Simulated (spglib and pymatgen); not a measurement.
Space group Pnma (No. 62); a = 8.538 Å, b = 6.681 Å, c = 11.700 Å, α = 90.00°, β = 90.00°, γ = 90.00°

```tsv
atom	site	symmetry	x	y	z
Cs	4c	.m.	0.3326	0.2500	0.4169
Cs	4c	.m.	0.0015	0.2500	0.7123
Te	4c	.m.	0.2806	0.2500	0.0790
O	4c	.m.	0.1929	0.2500	0.9363
O	8d	1	0.2115	0.0272	0.1541
O	4c	.m.	0.4936	0.2500	0.0711
```

Do the factor-group analysis of the Γ-point phonons.

Point group mmm, 28 atoms in the primitive cell, 84 modes. Γ = 13Ag + 8B1g + 13B2g + 8B3g + 8Au + 13B1u + 8B2u + 13B3u. Acoustic: B1u + B2u + B3u. IR active: 12B1u + 7B2u + 12B3u. Raman active: 13Ag + 8B1g + 13B2g + 8B3g. Silent: 8Au. (Labels as in phonopy's character tables, standard setting.)

Coordinates from mp-669353 of the Materials Project (computed, not measured). (spglib and pymatgen; tolerance 0.01 Å.)
